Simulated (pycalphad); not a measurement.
**Al-Mg-Cu at 875 K**

Computed with pycalphad from the COST 507 light-alloy database (1999), at 1 atm. The data set is of 1999 and partly superseded. Amounts are mole fractions of atoms.

Problem. What is the equilibrium state of Al-1.17Mg-17.54Cu (wt.%)?

Solution. LIQUID 0.949 (1.2 Mg, 18.3 Cu wt.%); FCC_A1 0.051 (0.37 Mg, 2.1 Cu wt.%).

Problem. What is the equilibrium state of Al-7.375Mg-15.24Cu (wt.%)?

Solution. LIQUID 1.000 (7.4 Mg, 15.2 Cu wt.%).

Problem. What is the equilibrium state of Al-1.235Mg-8.792Cu (wt.%)?

Solution. FCC_A1 0.567 (0.61 Mg, 1.9 Cu wt.%); LIQUID 0.433 (2.0 Mg, 17.0 Cu wt.%).

Problem. What is the equilibrium state of Al-10.25Mg-1.934Cu (wt.%)?

Solution. LIQUID 0.997 (10.3 Mg, 1.9 Cu wt.%); FCC_A1 0.003 (3.3 Mg, 0.19 Cu wt.%).

FCC_A1 is fcc.
